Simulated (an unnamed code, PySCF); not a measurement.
C2H7BrClNOSi, singlet, geometry from GFN2-xTB, atoms displaced at random by about 0.03 Å a coordinate. Base run: R2SCAN/STO-3G, gradient in PySCF.

Input for PySCF:
```python
from pyscf import gto, scf, dft

mol = gto.Mole()
mol.atom = '''
    C    -2.020608   -1.186897   -1.280567
    N    -1.154899   -0.112476   -1.274424
    C    -1.776302    1.179095   -1.629811
    Si    0.352038   -0.179260   -0.367141
    O     1.045622   -1.645190   -0.556141
    Cl    1.600961    1.321163   -0.910852
    Br    0.083463   -0.150346    1.771286
    H    -2.550509   -1.283453   -2.271205
    H    -1.573909   -2.119585   -1.069219
    H    -2.834966   -1.008962   -0.560537
    H    -2.502255    1.450371   -0.854993
    H    -1.026713    1.996889   -1.612278
    H    -2.206900    1.105666   -2.630056
    H     1.417366   -1.908570   -1.367194
'''
mol.basis = 'sto-3g'
mol.charge = 0
mol.spin = 0
mol.verbose = 4
mol.build()

mf = dft.RKS(mol)
mf.xc = 'r2scan'
mf.kernel()
g = mf.nuc_grad_method()
grad = g.kernel()
```

Programs used: unnamed code, PySCF; a row that names a program was run with it.

The coordinate followed is y of atom 10.

Variants of this job, named by their change:

```csv
change,dE/dx (Eh/bohr),net force (Eh/bohr)
base,0.009448,0.001660
finite difference step (bohr) = 1e-5; conv_tol = 1e-11,0.009455,-
finite difference step (bohr) = 0.2; conv_tol = 1e-11,0.009806,-
grids.level = 5; grid_response = on,0.009449,0.000000
grid_response = on,0.009455,0.000000
grids.level = 0; grid_response = off,0.009442,0.049286
density fitting = on; auxbasis_response = off,0.009445,0.003044
finite difference step (bohr) = 1e-3; conv_tol = 1e-11,0.009455,-
grids.level = 1; grid_response = on,0.009427,0.000000
finite difference step (bohr) = 0.05; conv_tol = 1e-11,0.009478,-
conv_tol = 1e-6,0.009448,0.001660
code = unnamed,0.009449,0.000000
```

The net force is zero for an exact gradient.
